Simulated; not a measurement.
# Ba2Ge (model cell, started as cuprite): a soft mode frozen in, part 2 of 3

Which phase does Ba2Ge (model cell, started as cuprite) fall into along its unstable mode, and how much energy does it gain?

DFT PBEsol, scalar-relativistic, plane waves, PAW.

So far, highest frequency on the path or at a solved wavevector (cm⁻¹): step 2 (phonons on a q mesh) 155. Also lowest frequency on the path (cm⁻¹): step 2 -62.0.

The structure was built from a prototype and need not be the compound's stable phase.

## Step 6: Relaxation from the frozen mode

Starting from the lowest point found, all atoms and the cell are let go, so that strain and other modes of the same symmetry can join in.

The input, input.yaml:

```yaml
crystal:
  lattice:
    - [7.1039125546, 0.0, 0.0]
    - [0.0, 7.1039125546, 0.0]
    - [0.0, 0.0, 7.1039125546]
  atoms:
    - { symbol: Ge, position: [-0.0597225917, 0.0, -0.0597225917] }
    - { symbol: Ge, position: [0.4402774083, 0.5, 0.4402774083] }
    - { symbol: Ba, position: [0.2358327528, 0.1900792055, 0.2358327528] }
    - { symbol: Ba, position: [0.7957535473, 0.75, 0.2957535473] }
    - { symbol: Ba, position: [0.7358327528, 0.3099207945, 0.7358327528] }
    - { symbol: Ba, position: [0.2957535473, 0.75, 0.7957535473] }
kpoints:
  mp_grid: { grid: [6, 6, 6] }
hamiltonian:
  xc: pbesol
scf:
  occupations: { method: methfessel_paxton, width: 0.2 }
output:
  forces: true
  stress: true
  eigenvalues: true
  write_density: true
  write_potential: true
  elf: true
  volumetric_format: npy
relax:
  adjacent_minimum: "off"
  f_tol: 0.002
  max_steps: 120
  cell: { stress_tol: 0.03 }
```

The run is started by

```sh
dft run input.yaml --threads 8 --pin off --max-ram 14336MiB --backend cpu --events-out ev --progress --plain --runs-dir out
```

Numbers of over 12 decimals in the logs are rounded to 6 here.

Log:

```text
[...]
Crystal: 6 atoms, lattice volume = 358.503 Å³
Basis set: ecut = 420 eV, 6979 PW (Γ), exchange–correlation on 96×96×96 points (8 copies of the dense FFT grid, shifted against one another)
Bands: 41, of which v1, the nominal top of the filled ones, is band 34 counted from 1 (33 counted from 0)
Symmetry: 4 space group operations
[...]
k-points: 52 of 216 (time reversal used)
[...]
SCF iter   1: F=—  HF=-31957.262009 eV  |F-HF|=—  |Δ(HF+E_count)|=         —  Δρ=2.02e-3  dr2=3.13e-2  ethr=1.77e-3  ⟨swp⟩=9.2  Hψ=10040  notcnv=0
[...]
SCF iter   8: F=-31957.258340 eV  HF=-31957.258340 eV  |F-HF|=1.40e-8  |Δ(HF+E_count)|=   1.31e-7  S|Δr|=    0.00e0  Δρ=2.68e-6  dr2=8.46e-8  ethr=1.47e-10  ⟨swp⟩=13.3  Hψ=20203  notcnv=0
SCF 1 converged in 8 iterations: F = -31957.258340 eV  dr2 = 8.46e-8
  Residual-converged pass: ⟨swp⟩=1.1  Hψ=2348  notcnv=0  max |occ|·‖R‖ = 7.1e-9 eV (tolerance 1.0e-8 eV)  dr2=8.46e-8  dr2_onsite=6.47e-10  max |Δocc| = 5.9e-12
[...]
relax step   1: F+E_penalty+E_count = -31957.25833996 eV  Δ(F+E_penalty+E_count) = +0.000e0 eV  max|allowed force component| = 6.496e-1 eV/Å  Δτ_max = 0.0000 Å  P = -1.383 GPa  Ω = 358.503 Å³  (8 SCF iters, dr2 threshold 1.00e-7 eV, accepted)
Crystal: 6 atoms, lattice volume = 325.256 Å³
Basis set: ecut = 420 eV, 6363 PW (Γ), exchange–correlation on 96×96×96 points (8 copies of the dense FFT grid, shifted against one another)
[...]
SCF iter   8: F=-31957.930952 eV  HF=-31957.930952 eV  |F-HF|=3.98e-8  |Δ(HF+E_count)|=   8.22e-7  S|Δr|=    0.00e0  Δρ=5.34e-6  dr2=2.26e-7  ethr=8.82e-10  ⟨swp⟩=14.8  Hψ=21269  notcnv=0
SCF 2 converged in 8 iterations: F = -31957.930952 eV  dr2 = 2.26e-7
[...]
relax step   2: F+E_penalty+E_count = -31957.93095204 eV  Δ(F+E_penalty+E_count) = -6.726e-1 eV  max|allowed force component| = 4.846e-1 eV/Å  Δτ_max = 0.1946 Å  P = -1.231 GPa  Ω = 325.256 Å³  energy of the carried Pulay correction = +6.812e-4 eV  (8 SCF iters, dr2 threshold 6.00e-7 eV, accepted)
Crystal: 6 atoms, lattice volume = 304.812 Å³
Basis set: ecut = 420 eV, 5927 PW (Γ), exchange–correlation on 96×96×96 points (8 copies of the dense FFT grid, shifted against one another)
[...]
SCF iter   8: F=-31958.455912 eV  HF=-31958.455912 eV  |F-HF|=1.58e-8  |Δ(HF+E_count)|=   4.34e-7  S|Δr|=    0.00e0  Δρ=4.64e-6  dr2=1.42e-7  ethr=8.82e-10  ⟨swp⟩=14.7  Hψ=21312  notcnv=0
SCF 3 converged in 8 iterations: F = -31958.455912 eV  dr2 = 1.42e-7
[...]
relax step   3: F+E_penalty+E_count = -31958.45591190 eV  Δ(F+E_penalty+E_count) = -5.250e-1 eV  max|allowed force component| = 3.856e-1 eV/Å  Δτ_max = 0.1939 Å  P = -1.226 GPa  Ω = 304.812 Å³  energy of the carried Pulay correction = +1.134e-3 eV  (8 SCF iters, dr2 threshold 6.00e-7 eV, accepted)
[... from here on, the SCF cycles and remarks between the steps are left out ...]
relax step   4: F+E_penalty+E_count = -31958.97447729 eV  Δ(F+E_penalty+E_count) = -5.186e-1 eV  max|allowed force component| = 4.064e-1 eV/Å  Δτ_max = 0.1942 Å  P = -1.146 GPa  Ω = 285.073 Å³  energy of the carried Pulay correction = +1.599e-3 eV  (8 SCF iters, dr2 threshold 6.00e-7 eV, accepted)
relax step   5: F+E_penalty+E_count = -31959.37584154 eV  Δ(F+E_penalty+E_count) = -4.014e-1 eV  max|allowed force component| = 2.096e-1 eV/Å  Δτ_max = 0.1951 Å  P = -0.719 GPa  Ω = 267.217 Å³  energy of the carried Pulay correction = +2.044e-3 eV  (8 SCF iters, dr2 threshold 6.00e-7 eV, accepted)
relax step   6: F+E_penalty+E_count = -31959.61006279 eV  Δ(F+E_penalty+E_count) = -2.342e-1 eV  max|allowed force component| = 1.636e-1 eV/Å  Δτ_max = 0.2000 Å  P = -0.217 GPa  Ω = 256.049 Å³  energy of the carried Pulay correction = +2.336e-3 eV  (8 SCF iters, dr2 threshold 6.00e-7 eV, accepted)
relax step   7: F+E_penalty+E_count = -31959.83436576 eV  Δ(F+E_penalty+E_count) = -2.243e-1 eV  max|allowed force component| = 9.806e-2 eV/Å  Δτ_max = 0.2000 Å  P = -0.173 GPa  Ω = 246.655 Å³  energy of the carried Pulay correction = +2.590e-3 eV  (8 SCF iters, dr2 threshold 6.00e-7 eV, accepted)
relax step   8: F+E_penalty+E_count = -31960.08432017 eV  Δ(F+E_penalty+E_count) = -2.500e-1 eV  max|allowed force component| = 1.286e-1 eV/Å  Δτ_max = 0.1545 Å  P = +0.331 GPa  Ω = 235.250 Å³  energy of the carried Pulay correction = +2.909e-3 eV  (8 SCF iters, dr2 threshold 6.00e-7 eV, accepted)
relax step   9: F+E_penalty+E_count = -31960.21518147 eV  Δ(F+E_penalty+E_count) = -1.309e-1 eV  max|allowed force component| = 2.765e-1 eV/Å  Δτ_max = 0.1465 Å  P = -0.241 GPa  Ω = 230.075 Å³  energy of the carried Pulay correction = +3.058e-3 eV  (8 SCF iters, dr2 threshold 6.00e-7 eV, accepted)
relax step  10: F+E_penalty+E_count = -31960.25947402 eV  Δ(F+E_penalty+E_count) = -4.429e-2 eV  max|allowed force component| = 2.341e-1 eV/Å  Δτ_max = 0.1644 Å  P = +0.542 GPa  Ω = 219.835 Å³  energy of the carried Pulay correction = +3.360e-3 eV  (8 SCF iters, dr2 threshold 6.00e-7 eV, accepted)
relax step  11: F+E_penalty+E_count = -31960.28831120 eV  Δ(F+E_penalty+E_count) = -2.884e-2 eV  max|allowed force component| = 6.333e-2 eV/Å  Δτ_max = 0.0508 Å  P = +0.133 GPa  Ω = 224.138 Å³  energy of the carried Pulay correction = +3.232e-3 eV  (7 SCF iters, dr2 threshold 6.00e-7 eV, accepted)
relax step  12: F+E_penalty+E_count = -31960.28963281 eV  Δ(F+E_penalty+E_count) = -1.322e-3 eV  max|allowed force component| = 1.737e-2 eV/Å  Δτ_max = 0.0507 Å  P = -0.033 GPa  Ω = 225.607 Å³  energy of the carried Pulay correction = +3.189e-3 eV  (7 SCF iters, dr2 threshold 2.51e-7 eV, accepted)
relax step  13: F+E_penalty+E_count = -31960.28975049 eV  Δ(F+E_penalty+E_count) = -1.177e-4 eV  max|allowed force component| = 1.368e-3 eV/Å  Δτ_max = 0.0072 Å  P = +0.002 GPa  Ω = 225.454 Å³  energy of the carried Pulay correction = +3.193e-3 eV  (5 SCF iters, dr2 threshold 1.89e-8 eV, accepted)
relax step  14: F+E_penalty+E_count = -31960.28975720 eV  Δ(F+E_penalty+E_count) = -6.712e-6 eV  max|allowed force component| = 1.058e-3 eV/Å  Δτ_max = 0.0031 Å  P = +0.005 GPa  Ω = 225.405 Å³  energy of the carried Pulay correction = +3.195e-3 eV  (8 SCF iters, accepted)
relax step  15: F+E_penalty+E_count = -31960.28975909 eV  Δ(F+E_penalty+E_count) = -1.884e-6 eV  max|allowed force component| = 7.178e-4 eV/Å  Δτ_max = 0.0018 Å  P = +0.004 GPa  Ω = 225.412 Å³  energy of the carried Pulay correction = +3.195e-3 eV  (8 SCF iters, accepted)
relax step  16: F+E_penalty+E_count = -31960.28975951 eV  Δ(F+E_penalty+E_count) = -4.172e-7 eV  max|allowed force component| = 6.354e-5 eV/Å  Δτ_max = 0.0020 Å  P = +0.001 GPa  Ω = 225.445 Å³  energy of the carried Pulay correction = +3.194e-3 eV  (8 SCF iters, accepted)
relax step  17: F+E_penalty+E_count = -31960.29605726 eV  Δ(F+E_penalty+E_count) = -6.298e-3 eV  max|allowed force component| = 2.582e-3 eV/Å  Δτ_max = 0.0000 Å  P = +0.064 GPa  Ω = 225.445 Å³  stress off target by 1.91e-1 GPa  SCF on the basis re-selected at this cell (its energy is not comparable with the rows above)  (8 SCF iters)
relax step  18: F+E_penalty+E_count = -31960.29654693 eV  Δ(F+E_penalty+E_count) = -4.897e-4 eV  max|allowed force component| = 5.745e-3 eV/Å  Δτ_max = 0.0021 Å  P = +0.004 GPa  Ω = 225.778 Å³  energy of the carried Pulay correction = -1.102e-5 eV  (5 SCF iters, dr2 threshold 9.15e-8 eV, accepted)
relax step  19: F+E_penalty+E_count = -31960.29673178 eV  Δ(F+E_penalty+E_count) = -1.849e-4 eV  max|allowed force component| = 2.043e-3 eV/Å  Δτ_max = 0.0015 Å  P = +0.008 GPa  Ω = 225.553 Å³  energy of the carried Pulay correction = -3.794e-6 eV  (6 SCF iters, dr2 threshold 1.19e-8 eV, accepted)
relax step  20: F+E_penalty+E_count = -31960.29673335 eV  Δ(F+E_penalty+E_count) = -1.566e-6 eV  max|allowed force component| = 1.365e-4 eV/Å  Δτ_max = 0.0003 Å  P = +0.000 GPa  Ω = 225.610 Å³  energy of the carried Pulay correction = -5.685e-6 eV  (6 SCF iters, dr2 threshold 2.61e-10 eV, accepted)
[...]
SCF iter   5: F=-31960.296742 eV  HF=-31960.296742 eV  |F-HF|=0.00e0  |Δ(HF+E_count)|=  7.28e-12  S|Δr|=    0.00e0  Δρ=3.89e-8  dr2=9.54e-12  ethr=1.00e-12  ⟨swp⟩=6.1  Hψ=9683  notcnv=0
SCF 21 converged in 5 iterations: F = -31960.296742 eV  dr2 = 9.54e-12
relax step  21: F+E_penalty+E_count = -31960.29674250 eV  Δ(F+E_penalty+E_count) = -9.150e-6 eV  max|allowed force component| = 1.378e-4 eV/Å  Δτ_max = 0.0000 Å  P = +0.000 GPa  Ω = 225.610 Å³  stress off target by 8.08e-4 GPa  SCF on the basis re-selected at this cell (its energy is not comparable with the rows above)  (5 SCF iters)
[...]
SCF converged after 5 iterations
[...]
Free energy (F): -31960.296742 eV
[...]
Internal energy: -31960.304222 eV  (E = F + TS)
E sigma→0 (E₀):  -31960.298612 eV
Entropy (-TS):   0.007479 eV (1.247 meV/atom)
Fermi energy:    8.460377 eV
[...]
--- Forces (eV/Å), atoms counted from 1 ---
  atom   1  Ge    -0.00002197     0.00013781    -0.00002197
  atom   2  Ge    -0.00002197    -0.00013781    -0.00002197
  atom   3  Ba     0.00002106     0.00003496     0.00002106
  atom   4  Ba     0.00000096     0.00000000     0.00000096
  atom   5  Ba     0.00002106    -0.00003496     0.00002106
  atom   6  Ba     0.00000096     0.00000000     0.00000096
  max |Σ_I F_I| component: 7.63e-8 eV/Å
--- Stress (GPa, compression-positive) ---
       -0.000154      -0.000000      -0.000031
       -0.000000       0.000808       0.000000
       -0.000031       0.000000      -0.000154
  P = ⅓ Tr σ = 0.0002 GPa (0.002 kbar)
--- Band table (eV; the first three rows and the last of 52) ---
  k-point 0: bands = [... 30 lower, 7.0734, 7.0734, 8.2099, 8.5304, 8.5995, 8.5995, 8.6320, 8.7803, ... 3 higher]
  k-point 1: bands = [... 30 lower, 7.0013, 7.0743, 7.7648, 8.3388, 8.6719, 8.7910, 9.0360, 9.2631, ... 3 higher]
  k-point 2: bands = [... 30 lower, 7.1493, 7.4627, 7.4964, 7.8215, 8.5673, 9.0233, 9.4466, 9.7032, ... 3 higher]
  k-point 51: bands = [... 30 lower, 7.8651, 7.8651, 8.0387, 8.0387, 8.9730, 8.9730, 9.4358, 9.4359, ... 3 higher]
--- Relaxed structure (19 steps of the walk, 19 accepted, 2 SCFs on fresh bases) ---
  F+E_penalty+E_count = -31960.29674250 eV   max|allowed force component| = 1.378e-4 eV/Å   (the final SCF, on the basis selected at the relaxed cell)
  cell:  # Å, volume = 225.6105 Å³
    - [5.208467, 0.0, 6.030245180530224e-6]
    - [0.0, 8.316479, 0.0]
    - [6.030245180530224e-6, 0.0, 5.208467]
  atoms:
    - { symbol: Ge, position: [-0.176034, -0.00477636, -0.176034] }
    - { symbol: Ge, position: [0.323966, 0.504776, 0.323966] }
    - { symbol: Ba, position: [0.323935, 0.125493, 0.323935] }
    - { symbol: Ba, position: [0.823962, 0.750000, 0.323962] }
    - { symbol: Ba, position: [0.823935, 0.374507, 0.823935] }
    - { symbol: Ba, position: [0.323962, 0.750000, 0.823962] }
```

Run time: 3.3 min. Hardware: 8 threads of Arm Neoverse V2, shared host; peak memory 1.3 GiB; 26 min of CPU time.

The steps of the relaxation:

```tsv
step	energy less that of the first step (eV)	largest force component (eV/Å)	pressure (GPa)	volume (Å³)
1	0.0000	0.6496	-1.38	358.50
2	-0.6726	0.4846	-1.23	325.26
3	-1.1976	0.3856	-1.23	304.81
4	-1.7161	0.4064	-1.15	285.07
5	-2.1175	0.2096	-0.72	267.22
6	-2.3517	0.1636	-0.22	256.05
7	-2.5760	0.0981	-0.17	246.65
8	-2.8260	0.1286	0.33	235.25
9	-2.9568	0.2765	-0.24	230.08
10	-3.0011	0.2341	0.54	219.84
11	-3.0300	0.0633	0.13	224.14
12	-3.0313	0.0174	-0.03	225.61
13	-3.0314	0.0014	0.00	225.45
14	-3.0314	0.0011	0.00	225.41
15	-3.0314	0.0007	0.00	225.41
16	-3.0314	0.0001	0.00	225.44
17*	-3.0377	0.0026	0.06	225.44
18	-3.0382	0.0057	0.00	225.78
19	-3.0384	0.0020	0.01	225.55
20	-3.0384	0.0001	0.00	225.61
21*	-3.0384	0.0001	0.00	225.61
```

Relaxation steps marked * repeat the geometry before them on a plane-wave basis chosen anew for their cell, so energy and pressure can jump there.

Forces are held to the 4 operations that the run works with; a distortion that breaks them can't arise in this run.

```tsv
cell as run	before	after	change
a (Å)	7.104	5.208	-26.7 %
b (Å)	7.104	8.316	+17.1 %
c (Å)	7.104	5.208	-26.7 %
volume (Å³/atom)	59.75	37.60	-37.1 %
```

The atoms that moved most (Å, as changes of fractional coordinates times the final cell):

```tsv
atom	dx	dy	dz	length
Ge1	-0.606	-0.040	-0.606	0.858
Ge2	-0.606	0.040	-0.606	0.858
Ba5	0.459	0.537	0.459	0.842
Ba3	0.459	-0.537	0.459	0.842
Ba4	0.147	0.000	0.147	0.208
Ba6	0.147	0.000	0.147	0.208
```

The relaxed structure:

```cif
data_structure
_symmetry_space_group_name_H-M 'P 1'
_symmetry_Int_Tables_number 1
_cell_length_a 5.2085
_cell_length_b 8.3165
_cell_length_c 5.2085
_cell_angle_alpha 90.000
_cell_angle_beta 90.000
_cell_angle_gamma 90.000
_cell_volume 225.61
loop_
_atom_site_label
_atom_site_type_symbol
_atom_site_fract_x
_atom_site_fract_y
_atom_site_fract_z
_atom_site_occupancy
Ge1 Ge 0.82397 0.99522 0.82397 1
Ge2 Ge 0.32397 0.50478 0.32397 1
Ba3 Ba 0.32394 0.12549 0.32394 1
Ba4 Ba 0.82396 0.75000 0.32396 1
Ba5 Ba 0.82394 0.37451 0.82394 1
Ba6 Ba 0.32396 0.75000 0.82396 1
```

Numbers from this step:

| Property | Result |
| --- | --- |
| pressure | 1.67e-4 GPa |
| volume per atom | 37.60 Å³ |

ELF in the bc plane at fractional x = 0.324, with atoms of Ge and Ba within 0.2 Å of it. It is the smooth field of the valence electrons, not physical close to the nuclei.

Values, 8 rows by 16 columns, each cell a mean:
```
0.10 0.11 0.09 0.07 0.09 0.22 0.34 0.35 0.18 0.22 0.72 0.63 0.53 0.84 0.47 0.07
0.12 0.17 0.14 0.10 0.10 0.16 0.22 0.20 0.09 0.29 0.81 0.36 0.16 0.78 0.55 0.08
0.07 0.08 0.08 0.05 0.09 0.30 0.50 0.54 0.37 0.20 0.51 0.75 0.80 0.78 0.31 0.06
0.30 0.58 0.67 0.45 0.15 0.38 0.66 0.61 0.56 0.49 0.32 0.28 0.32 0.21 0.07 0.07
0.80 0.65 0.53 0.80 0.40 0.37 0.51 0.28 0.19 0.39 0.60 0.53 0.35 0.20 0.11 0.32
0.85 0.37 0.15 0.74 0.48 0.36 0.45 0.14 0.04 0.29 0.60 0.66 0.51 0.29 0.13 0.44
0.61 0.80 0.81 0.73 0.27 0.38 0.60 0.45 0.39 0.49 0.50 0.33 0.21 0.13 0.08 0.17
0.10 0.25 0.31 0.17 0.09 0.37 0.63 0.66 0.56 0.34 0.28 0.52 0.64 0.49 0.14 0.05
```
Columns run along b (8.3 Å), rows up along c (5.2 Å). Atoms in or near the plane, at fractional coordinates: Ge at (0.50, 0.32), Ba at (0.13, 0.32), Ba at (0.75, 0.82).

Electrostatic potential energy in the bc plane at fractional x = 0.324, with atoms of Ge and Ba within 0.2 Å of it. With pseudopotentials it is smooth inside the atoms' cores, unlike the true potential.

Ten even steps from '0' (-35 eV) to '9' (12 eV), each cell a mean:
```
99999999999999741114789
99999999999998620002689
99999999999998520001589
99999999999998731013689
99999999999999864336899
98888899999999987778899
86546789998778999999998
63112589985335899999998
41000379862013799999998
40000278852002799999997
52001479973224899999998
75334689997567999999998
88777899999999998888999
99989999999999875457899
```
Columns run along b (8.3 Å; values clipped at the 3rd and 97th percentile), rows up along c (5.2 Å). Atoms in or near the plane, at fractional coordinates: Ge at (0.50, 0.32), Ba at (0.13, 0.32), Ba at (0.75, 0.82).

Valence density in the bc plane at fractional x = 0.324, with atoms of Ge and Ba within 0.2 Å of it. It is the smooth field of the valence electrons, not physical close to the nuclei.

Values in e/Å³, 8 rows by 16 columns, each cell a mean:
```
 0  0  0  0  0  0  0  0  0  0  1  1  1  1  0  0
 0  0  0  0  0  0  0  0  0  0  1  1  1  1  0  0
 0  0  0  0  0  0  0  0  0  0  0  1  1  1  0  0
 0  0  1  0  0  0  0  0  0  0  0  0  0  0  0  0
 1  1  1  1  0  0  0  3  7  1  0  0  0  0  0  0
 1  1  1  1  0  0  1  9 24  2  0  0  0  0  0  0
 0  1  1  1  0  0  0  1  1  0  0  0  0  0  0  0
 0  0  0  0  0  0  0  0  0  0  0  0  1  0  0  0
```
Columns run along b (8.3 Å), rows up along c (5.2 Å). Atoms in or near the plane, at fractional coordinates: Ge at (0.50, 0.32), Ba at (0.13, 0.32), Ba at (0.75, 0.82).

The distorted start has space group Aem2; the relaxation ends in P4/nmm.

## Step 7: The new phase in its own primitive cell

The relaxed structure is symmetrised, reduced to its primitive cell and relaxed tightly, as its phonons need.

The input, input.yaml:

```yaml
crystal:
  lattice:
    - [5.2084667736, 0.0, 0.0]
    - [0.0, 5.2084667736, 0.0]
    - [0.0, 0.0, 8.3164790218]
  atoms:
    - { symbol: Ge, position: [0.5, 0.0, 0.7547763573] }
    - { symbol: Ge, position: [0.0, 0.5, 0.2452236427] }
    - { symbol: Ba, position: [0.0, 0.5, 0.6245068044] }
    - { symbol: Ba, position: [0.5, 0.5, 0.0] }
    - { symbol: Ba, position: [0.5, 0.0, 0.3754931956] }
    - { symbol: Ba, position: [0.0, 0.0, 0.0] }
kpoints:
  mp_grid: { grid: [8, 8, 4] }
hamiltonian:
  xc: pbesol
scf:
  occupations: { method: methfessel_paxton, width: 0.2 }
output:
  forces: true
  stress: true
  eigenvalues: true
relax:
  adjacent_minimum: "off"
  f_tol: 0.001
  max_steps: 60
  cell: { stress_tol: 0.01 }
```

Log:

```text
[...]
Crystal: 6 atoms, lattice volume = 225.610 Å³
Basis set: ecut = 420 eV, 4443 PW (Γ), exchange–correlation on 72×72×120 points (8 copies of the dense FFT grid, shifted against one another)
Bands: 41, of which v1, the nominal top of the filled ones, is band 34 counted from 1 (33 counted from 0)
Symmetry: 16 space group operations
[...]
k-points: 45 of 256
[...]
--- Relaxed structure (5 steps of the walk, 5 accepted, 1 SCFs on fresh bases) ---
[...]
cell:  # Å, volume = 225.5885 Å³
    - [5.202553, 0, 0]
    - [0, 5.202553, 0]
    - [0, 0, 8.334583]
  atoms:
    - { symbol: Ge, position: [0.5, 0.0, 0.754443] }
    - { symbol: Ge, position: [0, 0.5, 0.245557] }
    - { symbol: Ba, position: [0, 0.5, 0.624507] }
    - { symbol: Ba, position: [0.5, 0.5, 0] }
    - { symbol: Ba, position: [0.5, 0, 0.375493] }
    - { symbol: Ba, position: [0, 0, 0] }
[key lines of the parts left out:]
SCF converged after 6 iterations
Free energy (F): -31960.300205 eV
Fermi energy:    8.454259 eV
P = ⅓ Tr σ = 0.0004 GPa (0.004 kbar)
```

Elapsed: 18 s, on 8 threads; peak memory 1 GiB; 2.3 min of CPU time.

Relaxation path:

```tsv
step	energy less that of the first step (eV)	largest force component (eV/Å)	pressure (GPa)	volume (Å³)
1	0.0000	0.0030	0.02	225.61
2	-0.0001	0.0043	0.00	225.75
3	-0.0001	0.0012	-0.01	225.73
4	-0.0001	0.0013	0.00	225.61
5	-0.0001	0.0004	0.00	225.59
6*	-0.0001	0.0004	0.00	225.59
```

Relaxation steps marked * repeat the geometry before them on a plane-wave basis chosen anew for their cell, so energy and pressure can jump there.

Forces are held to the 16 operations that the run works with; a distortion that breaks them can't arise in this run.

```tsv
conventional cell, symmetrised	before	after	change
a (Å)	5.208	5.203	-0.1 %
b (Å)	5.208	5.203	-0.1 %
c (Å)	8.316	8.335	+0.2 %
volume (Å³/atom)	37.60	37.60	-0.0 %
```

Final coordinates:

```xyz
6
Lattice="5.2026 0.0000 0.0000 0.0000 5.2026 0.0000 0.0000 0.0000 8.3346" Properties=species:S:1:pos:R:3 pbc="T T T"
Ge    2.6013    0.0000    6.2880
Ge    0.0000    2.6013    2.0466
Ba    0.0000    2.6013    5.2050
Ba    2.6013    2.6013    0.0000
Ba    2.6013    0.0000    3.1296
Ba    0.0000    0.0000    0.0000
```

This step gave:

- pressure: 4.06e-4 GPa

The largest force component left is 0.39 meV/Å and the pressure is 0.000 GPa, within the tolerances set. The cell now holds 37.60 Å³/atom.

[end of part 2 of 3]

[Logs are printed without paths, hosts, clocks, repeated set-up lines and the standing remarks that a program may print on its own settings, such as how far it seeks lower states.]

[Hosts, paths, dates, database ids (printed as entryN), source tags and the programs' standing remarks are cut or masked in the printed files.]
